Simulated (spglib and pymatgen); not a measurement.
A powder of LaIr5 is hexagonal.

Simulated powder pattern, Co Kα, λ = 1.79026 Å (kinematic, ideal powder, no thermal factors, no anomalous dispersion; the 18 strongest lines at most, above 1 %, up to 2θ = 90°):

```json
[
 {"2θ (°)": "22.11", "I/Imax (%)": "39"},
 {"2θ (°)": "32.75", "I/Imax (%)": "8.9"},
 {"2θ (°)": "38.79", "I/Imax (%)": "17"},
 {"2θ (°)": "45.10", "I/Imax (%)": "28"},
 {"2θ (°)": "46.05", "I/Imax (%)": "100"},
 {"2θ (°)": "48.83", "I/Imax (%)": "34"},
 {"2θ (°)": "51.65", "I/Imax (%)": "58"},
 {"2θ (°)": "54.22", "I/Imax (%)": "8.0"},
 {"2θ (°)": "60.97", "I/Imax (%)": "5.8"},
 {"2θ (°)": "64.04", "I/Imax (%)": "8.2"},
 {"2θ (°)": "66.43", "I/Imax (%)": "2.4"},
 {"2θ (°)": "68.64", "I/Imax (%)": "17"},
 {"2θ (°)": "70.23", "I/Imax (%)": "3.2"},
 {"2θ (°)": "75.36", "I/Imax (%)": "25"},
 {"2θ (°)": "81.74", "I/Imax (%)": "5.5"},
 {"2θ (°)": "83.24", "I/Imax (%)": "24"},
 {"2θ (°)": "87.47", "I/Imax (%)": "2.4"},
 {"2θ (°)": "89.40", "I/Imax (%)": "18"}
]
```

Problem. What lattice and cell parameters give these lines?

Solution. Centring P, a = b = 5.391 Å, c = 4.331 Å, α = β = 90.00°, γ = 120.00°. Lines: 22.11° (1 0 -1 0), 32.75° (1 0 -1 1), 38.79° (1 1 -2 0), 45.10° (2 0 -2 0), 46.05° (1 1 -2 1), 48.83° (0002), 51.65° (2 0 -2 1), 54.22° (1 0 -1 2), 60.97° (2 1 -3 0), 64.04° (1 1 -2 2), 66.43° (2 1 -3 1), 68.64° (2 0 -2 2), 70.23° (3 0 -3 0), 75.36° (3 0 -3 1), 81.74° (2 1 -3 2), 83.24° (2 2 -4 0), 87.47° (3 1 -4 0), 89.40° (1 1 -2 3). The structure behind the pattern has space group P6/mmm (No. 191); the lines alone need not fix it.

Coordinates from mp-1384 of the Materials Project (computed, not measured). By spglib and pymatgen, symprec 0.01 Å.
